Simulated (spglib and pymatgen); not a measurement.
```
Hf3Al3C5
1.0
    3.31328     0.00000     0.00000
   -1.65664     2.86938     0.00000
    0.00000     0.00000    27.33974
Hf Al C
6 6 10
Direct
  0.66667   0.33333   0.09439
  0.33333   0.66667   0.90561
  0.33333   0.66667   0.59439
  0.66667   0.33333   0.40561
  0.00000   0.00000   0.50000
  0.00000   0.00000   0.00000
  0.33333   0.66667   0.32351
  0.66667   0.33333   0.67649
  0.66667   0.33333   0.82351
  0.33333   0.66667   0.17649
  0.00000   0.00000   0.25000
  0.00000   0.00000   0.75000
  0.66667   0.33333   0.54967
  0.33333   0.66667   0.45033
  0.33333   0.66667   0.04967
  0.66667   0.33333   0.95033
  0.00000   0.00000   0.34913
  0.00000   0.00000   0.65087
  0.00000   0.00000   0.84913
  0.00000   0.00000   0.15087
  0.33333   0.66667   0.25000
  0.66667   0.33333   0.75000
```

Problem. Give the reciprocal lattice vectors (with 2π) and the volume of the Brillouin zone.

Solution. rows in 1/Å:
```
1.8964  1.0949  0.0000
0.0000  2.1897  0.0000
0.0000  0.0000  0.2298
```

Zone volume 0.9543 Å⁻³.

Problem. Reduce the Γ-centred 12×12×1 Monkhorst–Pack mesh by symmetry and time reversal: how many points are left?

Solution. 19 of 144.

The structure is the DFT-relaxed one (GGA, GGA+U or r2SCAN) of Materials Project entry mp-642493. Worked out with spglib and pymatgen to 0.01 Å.
